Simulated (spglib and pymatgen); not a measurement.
Space group Fm-3m (No. 225); a = 9.175 Å, b = 9.175 Å, c = 9.175 Å, α = 90.00°, β = 90.00°, γ = 90.00°

```csv
atom,site,symmetry,x,y,z
Rb,8c,-43m,0.2500,0.2500,0.2500
Cr,4a,m-3m,0.0000,0.0000,0.0000
Tl,4b,m-3m,0.5000,0.5000,0.5000
F,24e,4m.m,0.0000,0.0000,0.2115
```

### Question
Describe the stacking of atomic layers parallel to (001) and the surface mesh of an ideal cut.

### Answer
Surface mesh 6.488 Å × 6.488 Å, angle 90.0°, area 42.09 Å². The stacking repeats (up to a lateral shift) every 4.588 Å. Layers (atoms within 0.1 Å grouped), per mesh:

```
layer  height (Å)     atoms  formal charge  gap to next (Å)
-----  ----------  --------  -------------  ---------------
1            0.00         F             -1             0.35
2            0.35       Rb2             +2             0.35
3            0.71         F             -1             1.94
4            2.65  Cr F4 Tl              0             1.94
```

With formal charges Rb +1, Tl +1, Cr +3, F -1: the layers are charged, but a repeat unit that starts at layer 1 has no dipole, Tasker type II (non-polar for that cut).

Coordinates from mp-1113651 of the Materials Project (computed, not measured). Worked out with spglib and pymatgen to 0.01 Å.
